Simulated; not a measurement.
Input (B3LYP-D3(BJ)/def2-TZVP):

Input for the program:
```yaml
crystal:
  periodic: [false, false, false]
  atoms:
    - {symbol: Zr, position_ang: [0.91785357, -0.40316411, 0.19130553]}
    - {symbol: O, position_ang: [1.71409814, -0.17491251, -1.33221914]}
    - {symbol: Br, position_ang: [-1.44076938, 0.50073899, 0.08587234]}
basis:
  gaussian:
    orbitals: def2-TZVP
hamiltonian:
  xc: b3lyp
  dispersion: d3bj
magnetization: {spin_polarized: true, initial_magnetization: 1}
phonons: {temperatures: {t_min: 298.15, t_max: 298.15, t_step: 100}}
```

Output:

```
Functional definition: B3LYP
integrals: 0.05 GiB planned
919 factors; their error is unknown
mean field: 0.61 GiB planned
mean field evaluation 1: about -73365.5018 eV, gradient 5.7e1 eV
mean field evaluation 2: about -73142.4476 eV, gradient 1.7e2 eV
mean field evaluation 4: about -73376.6686 eV, gradient 1.4e1 eV
mean field evaluation 8: about -73377.6889 eV, gradient 1.4e-1 eV
mean field evaluation 16: about -73378.0571 eV, gradient 2.4e-3 eV
mean field evaluation 32: about -73377.7195 eV, gradient 3.2e0 eV
mean field -73378.05708886 eV, -2696.5938605821 hartree, gradient 1.6e-5 eV, S^2 0.752154; 3 other end points of the search recorded, 0 dependent functions left out
the calculation of the forces begins
reference -73378.05731559 eV, -2696.5938689143 hartree; 28, 27 occupied and 91, 92 virtual orbitals, 919 factors
these checks for a lower state are left out or cut short: stability, starts, cluster_reference, orbital_swaps, neighbouring_geometries, increment
integrals: 0.05 GiB planned
919 factors; their error is unknown
mean field: 0.61 GiB planned
mean field -73378.05704094 eV, -2696.5938588211 hartree, gradient 8.6e-7 eV, S^2 0.752148; 0 other end points of the search recorded, 0 dependent functions left out
the calculation of the forces begins
reference -73378.05726767 eV, -2696.5938671534 hartree; 28, 27 occupied and 91, 92 virtual orbitals, 919 factors
these checks for a lower state are left out or cut short: stability, starts, cluster_reference, orbital_swaps, neighbouring_geometries, increment
integrals: 0.05 GiB planned
919 factors; their error is unknown
mean field: 0.61 GiB planned
mean field -73378.05702344 eV, -2696.5938581778 hartree, gradient 8.6e-7 eV, S^2 0.752159; 0 other end points of the search recorded, 0 dependent functions left out
the calculation of the forces begins
reference -73378.05725016 eV, -2696.5938665099 hartree; 28, 27 occupied and 91, 92 virtual orbitals, 919 factors
these checks for a lower state are left out or cut short: stability, starts, cluster_reference, orbital_swaps, neighbouring_geometries, increment
integrals: 0.05 GiB planned
919 factors; their error is unknown
mean field: 0.61 GiB planned
mean field -73378.05702160 eV, -2696.5938581105 hartree, gradient 2.8e-6 eV, S^2 0.752140; 0 other end points of the search recorded, 0 dependent functions left out
the calculation of the forces begins
reference -73378.05724830 eV, -2696.5938664413 hartree; 28, 27 occupied and 91, 92 virtual orbitals, 919 factors
these checks for a lower state are left out or cut short: stability, starts, cluster_reference, orbital_swaps, neighbouring_geometries, increment
integrals: 0.05 GiB planned
919 factors; their error is unknown
mean field: 0.61 GiB planned
mean field evaluation 64: about -73378.0569 eV, gradient 2.3e-1 eV
mean field -73378.05702375 eV, -2696.5938581893 hartree, gradient 2.4e-6 eV, S^2 0.752167; 0 other end points of the search recorded, 0 dependent functions left out
the calculation of the forces begins
reference -73378.05725052 eV, -2696.5938665228 hartree; 28, 27 occupied and 91, 92 virtual orbitals, 919 factors
these checks for a lower state are left out or cut short: stability, starts, cluster_reference, orbital_swaps, neighbouring_geometries, increment
integrals: 0.05 GiB planned
919 factors; their error is unknown
mean field: 0.61 GiB planned
mean field -73378.05710210 eV, -2696.5938610687 hartree, gradient 8.5e-7 eV, S^2 0.752160; 0 other end points of the search recorded, 0 dependent functions left out
the calculation of the forces begins
reference -73378.05732887 eV, -2696.5938694022 hartree; 28, 27 occupied and 91, 92 virtual orbitals, 919 factors
these checks for a lower state are left out or cut short: stability, starts, cluster_reference, orbital_swaps, neighbouring_geometries, increment
integrals: 0.05 GiB planned
919 factors; their error is unknown
mean field: 0.61 GiB planned
mean field -73378.05702843 eV, -2696.5938583612 hartree, gradient 8.7e-7 eV, S^2 0.752147; 0 other end points of the search recorded, 0 dependent functions left out
the calculation of the forces begins
reference -73378.05725512 eV, -2696.5938666922 hartree; 28, 27 occupied and 91, 92 virtual orbitals, 919 factors
these checks for a lower state are left out or cut short: stability, starts, cluster_reference, orbital_swaps, neighbouring_geometries, increment
integrals: 0.05 GiB planned
919 factors; their error is unknown
mean field: 0.61 GiB planned
mean field -73378.05703859 eV, -2696.5938587347 hartree, gradient 2.2e-6 eV, S^2 0.752166; 0 other end points of the search recorded, 0 dependent functions left out
the calculation of the forces begins
reference -73378.05726536 eV, -2696.5938670683 hartree; 28, 27 occupied and 91, 92 virtual orbitals, 919 factors
these checks for a lower state are left out or cut short: stability, starts, cluster_reference, orbital_swaps, neighbouring_geometries, increment
integrals: 0.05 GiB planned
919 factors; their error is unknown
mean field: 0.61 GiB planned
mean field evaluation 96: about -73378.0569 eV, gradient 2.3e-1 eV
mean field -73378.05701296 eV, -2696.5938577929 hartree, gradient 2.9e-6 eV, S^2 0.752141; 0 other end points of the search recorded, 0 dependent functions left out
the calculation of the forces begins
reference -73378.05723965 eV, -2696.5938661236 hartree; 28, 27 occupied and 91, 92 virtual orbitals, 919 factors
these checks for a lower state are left out or cut short: stability, starts, cluster_reference, orbital_swaps, neighbouring_geometries, increment
integrals: 0.05 GiB planned
919 factors; their error is unknown
mean field: 0.61 GiB planned
mean field -73378.05700825 eV, -2696.5938576198 hartree, gradient 8.7e-7 eV, S^2 0.752153; 0 other end points of the search recorded, 0 dependent functions left out
the calculation of the forces begins
reference -73378.05723494 eV, -2696.5938659506 hartree; 28, 27 occupied and 91, 92 virtual orbitals, 919 factors
these checks for a lower state are left out or cut short: stability, starts, cluster_reference, orbital_swaps, neighbouring_geometries, increment
integrals: 0.05 GiB planned
919 factors; their error is unknown
mean field: 0.61 GiB planned
mean field -73378.05709943 eV, -2696.5938609706 hartree, gradient 8.5e-7 eV, S^2 0.752154; 0 other end points of the search recorded, 0 dependent functions left out
the calculation of the forces begins
reference -73378.05732620 eV, -2696.5938693041 hartree; 28, 27 occupied and 91, 92 virtual orbitals, 919 factors
these checks for a lower state are left out or cut short: stability, starts, cluster_reference, orbital_swaps, neighbouring_geometries, increment
integrals: 0.05 GiB planned
919 factors; their error is unknown
mean field: 0.61 GiB planned
mean field -73378.05707624 eV, -2696.5938601183 hartree, gradient 2.2e-6 eV, S^2 0.752154; 0 other end points of the search recorded, 0 dependent functions left out
the calculation of the forces begins
reference -73378.05730297 eV, -2696.5938684504 hartree; 28, 27 occupied and 91, 92 virtual orbitals, 919 factors
these checks for a lower state are left out or cut short: stability, starts, cluster_reference, orbital_swaps, neighbouring_geometries, increment
integrals: 0.05 GiB planned
919 factors; their error is unknown
mean field: 0.61 GiB planned
mean field evaluation 128: about -73378.0570 eV, gradient 2.3e-1 eV
mean field -73378.05709971 eV, -2696.5938609810 hartree, gradient 2.2e-6 eV, S^2 0.752153; 0 other end points of the search recorded, 0 dependent functions left out
the calculation of the forces begins
reference -73378.05732645 eV, -2696.5938693133 hartree; 28, 27 occupied and 91, 92 virtual orbitals, 919 factors
Total energy: -73378.19592066 eV, -2696.5989625568 hartree
Atom 0 at     0.917854    -0.403164     0.191306 Å, force    -0.000056     0.000029    -0.000023 eV/Å
Atom 1 at     1.714098    -0.174913    -1.332219 Å, force     0.000059    -0.000018    -0.000011 eV/Å
Atom 2 at    -1.440769     0.500739     0.085872 Å, force    -0.000003    -0.000011     0.000035 eV/Å
Dipole moment:     0.392957    -0.435675     0.850853 e Å
Vibrations: 154.19 276.71 966.80 cm⁻¹, zero-point energy 0.086646 eV
```

The spin state was set by rule; other spins were not relaxed.
